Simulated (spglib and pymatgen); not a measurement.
Simulated powder pattern, Cu Kα, λ = 1.54184 Å (kinematic, ideal powder, no thermal factors, no anomalous dispersion; the 14 strongest lines at most, above 1 %, up to 2θ = 90°):

```
2θ (°)  I/Imax (%)
------  ----------
31.44           30
33.35          100
35.65           87
45.06           56
46.29          8.8
47.69           35
57.20           42
60.78           18
65.62           17
67.70           24
69.45          7.3
75.64          9.1
76.98           17
86.71           16
```

### Question
Pick the candidate that matches the pattern.
(A) Nd2Mn3FeGe4, P-4m2 (No. 115), a = b = 4.0240 Å, c = 10.8275 Å, α = β = γ = 90.00°
(B) Nd2MnFe3Ge4, P-4m2 (No. 115), a = b = 4.1241 Å, c = 10.5622 Å, α = β = γ = 90.00°
(C) Nd2Mn3FeSi4, P-4m2 (No. 115), a = b = 3.9572 Å, c = 10.4473 Å, α = β = γ = 90.00°
(D) Nd2MnFe3Si4, P-4m2 (No. 115), a = b = 3.9961 Å, c = 10.0046 Å, α = β = γ = 90.00°

### Answer
A, Nd2Mn3FeGe4, P-4m2 (No. 115), a = b = 4.0240 Å, c = 10.8275 Å, α = β = γ = 90.00°

Other candidates: Nd2MnFe3Ge4, DFT-relaxed, Materials Project mp-1220639; Nd2MnFe3Si4, DFT-relaxed, Materials Project mp-1220437; Nd2Mn3FeSi4, DFT-relaxed, Materials Project mp-1220287.

Coordinates from mp-1220665 of the Materials Project (computed, not measured). Worked out with spglib and pymatgen to 0.01 Å.
